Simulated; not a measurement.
Isomers of CH5GaO2, B3LYP-D3(BJ)/def2-TZVP minima from an xTB search, which can miss the lowest.
Isomer 1, SMILES [CH3][Ga]([OH])[OH] (charge 0, multiplicity 1):
| atom | x (Å) | y (Å) | z (Å) |
|---|---|---|---|
| C | -1.4631 | -0.1344 | 0.1204 |
| Ga | 0.4667 | 0.1652 | -0.0387 |
| O | 1.1594 | 1.8174 | -0.1140 |
| O | 1.7615 | -1.0869 | -0.1297 |
| H | -1.8368 | -0.6562 | -0.7609 |
| H | -1.9781 | 0.8203 | 0.2126 |
| H | -1.6817 | -0.7450 | 0.9965 |
| H | 2.1191 | 1.8166 | -0.1930 |
| H | 1.4531 | -1.9970 | -0.0932 |
Isomer 2, SMILES C[O][GaH][OH] (charge 0, multiplicity 1):
```xyz
9

C     -1.5080     0.2813    -0.1185
O     -0.6841    -0.8746    -0.0784
Ga     1.0912    -0.8206    -0.1861
O      1.7195     0.8557    -0.3514
H     -0.9363     1.2068    -0.2302
H     -2.2044     0.2002    -0.9580
H     -2.0907     0.3431     0.8051
H      1.9360    -2.1149    -0.1364
H      2.6768     0.9231    -0.4123
```

Cores are frozen in the correlated methods. Filled d and f shells under p-block atoms count as core. MP2 and its Hartree–Fock in cc-pVQZ are density fitted.

Codes used: unnamed code (Gaussian basis) for Hartree–Fock, density functionals and correlated methods.

The energy of isomer 2 above isomer 1 is E(isomer 2) − E(isomer 1). Total energies (hartree):

```csv
level,isomer 2,isomer 1
HF/cc-pVTZ,-2113.9063262,-2113.9381675
MP2/cc-pVTZ,-2114.6505165,-2114.6899738
HF/cc-pVQZ,-2113.9260521,-2113.9580407
MP2/cc-pVQZ,-2114.7252495,-2114.7655037
CCSD(T)/cc-pVTZ,-2114.6988279,-2114.7359435
```

### Question
Work out the energy of isomer 2 above isomer 1 at the basis-set limit: extrapolate the MP2 correlation part as X⁻³, take Hartree–Fock from the larger set, and add the CCSD(T) − MP2 difference of cc-pVTZ.

### Answer

1. Differences (1 hartree = 627.509 kcal/mol): HF/cc-pVTZ 19.981; MP2/cc-pVTZ 24.760; HF/cc-pVQZ 20.073; MP2/cc-pVQZ 25.260; CCSD(T)/cc-pVTZ 23.290.
2. Correlation parts, MP2 less HF: 4.779 in cc-pVTZ (X = 3), 5.187 in cc-pVQZ (X = 4).
3. Limit (4³·(5.187) − 3³·(4.779))/(4³ − 3³) = 5.484; with HF/cc-pVQZ it gives 25.557.
4. CCSD(T) less MP2 in cc-pVTZ: -1.469.
Result: 24.09 kcal/mol, against 24.76 at MP2/cc-pVTZ. It is an estimate of this method's limit, not of the exact value.

The program is a quantum-chemistry and plane-wave code.
